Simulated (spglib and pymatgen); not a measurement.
Here is the system:

```
Hf4AlSi
1.0
   -3.32953     3.32953     2.60735
    3.32953    -3.32953     2.60735
    3.32953     3.32953    -2.60735
Hf Al Si
4 1 1
Direct
  0.40414   0.90414   0.80828
  0.90414   0.09586   0.50000
  0.09586   0.59586   0.19172
  0.59586   0.40414   0.50000
  0.50000   0.50000   0.00000
  0.00000   0.00000   0.00000
```

### Question
What is the symmetry of this crystal? Give space group, standard cell and sites.

### Answer
Tetragonal, point group 422, Pearson symbol tI12; the primitive cell holds 6 atoms. Sites, in one of the equivalent choices of origin:

Space group I422 (No. 97); a = b = 6.659 Å, c = 5.215 Å, α = β = γ = 90.00°

```
atom  site  symmetry       x       y       z
----  ----  --------  ------  ------  ------
Hf      8j       ..2  0.1541  0.3459  0.2500
Al      2b       422  0.0000  0.0000  0.5000
Si      2a       422  0.0000  0.0000  0.0000
```

The structure is the DFT-relaxed one (GGA, GGA+U or r2SCAN) of Materials Project entry mp-1224329. (spglib and pymatgen; tolerance 0.01 Å.)
